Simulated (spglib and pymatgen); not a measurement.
Space group Ibam (No. 72); a = 9.6534 Å, b = 11.2848 Å, c = 5.6290 Å, α = β = γ = 90.00°

```tsv
atom	site	symmetry	x	y	z
Ce	8j	..m	0.2649	0.1318	0.0000
Co	4a	222	0.0000	0.0000	0.2500
Co	8j	..m	0.1163	0.3635	0.0000
Si	4b	222	0.0000	0.5000	0.2500
Si	8g	.2.	0.0000	0.2343	0.2500
Si	8j	..m	0.3510	0.3955	0.0000
```

Problem. Generate every atomic position in the conventional cell.

Solution. 40 atoms, in fractional coordinates:

```json
[
 {"atom": "Ce", "x": "0.2351", "y": "0.3682", "z": "0.5000"},
 {"atom": "Ce", "x": "0.2351", "y": "0.6318", "z": "0.0000"},
 {"atom": "Ce", "x": "0.2649", "y": "0.1318", "z": "0.0000"},
 {"atom": "Ce", "x": "0.2649", "y": "0.8682", "z": "0.5000"},
 {"atom": "Ce", "x": "0.7351", "y": "0.1318", "z": "0.5000"},
 {"atom": "Ce", "x": "0.7351", "y": "0.8682", "z": "0.0000"},
 {"atom": "Ce", "x": "0.7649", "y": "0.3682", "z": "0.0000"},
 {"atom": "Ce", "x": "0.7649", "y": "0.6318", "z": "0.5000"},
 {"atom": "Co", "x": "0.0000", "y": "0.0000", "z": "0.2500"},
 {"atom": "Co", "x": "0.0000", "y": "0.0000", "z": "0.7500"},
 {"atom": "Co", "x": "0.5000", "y": "0.5000", "z": "0.2500"},
 {"atom": "Co", "x": "0.5000", "y": "0.5000", "z": "0.7500"},
 {"atom": "Co", "x": "0.1163", "y": "0.3635", "z": "0.0000"},
 {"atom": "Co", "x": "0.1163", "y": "0.6365", "z": "0.5000"},
 {"atom": "Co", "x": "0.3837", "y": "0.1365", "z": "0.5000"},
 {"atom": "Co", "x": "0.3837", "y": "0.8635", "z": "0.0000"},
 {"atom": "Co", "x": "0.6163", "y": "0.1365", "z": "0.0000"},
 {"atom": "Co", "x": "0.6163", "y": "0.8635", "z": "0.5000"},
 {"atom": "Co", "x": "0.8837", "y": "0.3635", "z": "0.5000"},
 {"atom": "Co", "x": "0.8837", "y": "0.6365", "z": "0.0000"},
 {"atom": "Si", "x": "0.0000", "y": "0.5000", "z": "0.2500"},
 {"atom": "Si", "x": "0.0000", "y": "0.5000", "z": "0.7500"},
 {"atom": "Si", "x": "0.5000", "y": "0.0000", "z": "0.2500"},
 {"atom": "Si", "x": "0.5000", "y": "0.0000", "z": "0.7500"},
 {"atom": "Si", "x": "0.0000", "y": "0.2343", "z": "0.2500"},
 {"atom": "Si", "x": "0.0000", "y": "0.2343", "z": "0.7500"},
 {"atom": "Si", "x": "0.0000", "y": "0.7657", "z": "0.2500"},
 {"atom": "Si", "x": "0.0000", "y": "0.7657", "z": "0.7500"},
 {"atom": "Si", "x": "0.5000", "y": "0.2657", "z": "0.2500"},
 {"atom": "Si", "x": "0.5000", "y": "0.2657", "z": "0.7500"},
 {"atom": "Si", "x": "0.5000", "y": "0.7343", "z": "0.2500"},
 {"atom": "Si", "x": "0.5000", "y": "0.7343", "z": "0.7500"},
 {"atom": "Si", "x": "0.1490", "y": "0.1045", "z": "0.5000"},
 {"atom": "Si", "x": "0.1490", "y": "0.8955", "z": "0.0000"},
 {"atom": "Si", "x": "0.3510", "y": "0.3955", "z": "0.0000"},
 {"atom": "Si", "x": "0.3510", "y": "0.6045", "z": "0.5000"},
 {"atom": "Si", "x": "0.6490", "y": "0.3955", "z": "0.5000"},
 {"atom": "Si", "x": "0.6490", "y": "0.6045", "z": "0.0000"},
 {"atom": "Si", "x": "0.8510", "y": "0.1045", "z": "0.0000"},
 {"atom": "Si", "x": "0.8510", "y": "0.8955", "z": "0.5000"}
]
```

The structure is the DFT-relaxed one (GGA, GGA+U or r2SCAN) of Materials Project entry mp-1189037. By spglib and pymatgen, symprec 0.01 Å.
